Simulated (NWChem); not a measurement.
CH5NOZn; SMILES C[O][Zn][NH2]

```xyz
9

Zn     0.4420    -0.3668     0.0273
O      0.8450     1.3542     0.1486
C     -0.0137     2.4316     0.0072
H     -0.8319     2.4548     0.7588
H      0.5490     3.3763     0.1339
H     -0.4991     2.4912    -0.9907
N      0.3230    -2.1746    -0.0409
H      0.0545    -2.5780    -0.9355
H     -0.2533    -2.6180     0.6708
```
Atoms are numbered in this order, from 1.

Computed with NWChem. Structure relaxed at the PBE0/def2-SVP level. No frequency run checked for a minimum. GIAO values for the isolated, static molecule; σ is the absolute isotropic shielding, δ = σ(reference) − σ with the isolated reference molecule computed at the same levels (13C: tetramethylsilane, 1H: tetramethylsilane, 15N: ammonia, 17O: water).

Predict the results for KT2/pcSseg-1. Quantities: σ Zn1 (ppm); δ O2 (ppm); δ C3 (ppm); δ H4 (rotor mean) (ppm); δ N7 (ppm); δ H8 (ppm).


```
Quantity                 Result
-----------------------  ------
σ Zn1 (ppm)              1587.6
δ O2 (ppm)                 25.6
δ C3 (ppm)                 59.8
δ H4 (rotor mean) (ppm)    4.22
δ N7 (ppm)                -18.3
δ H8 (ppm)                -0.82
```
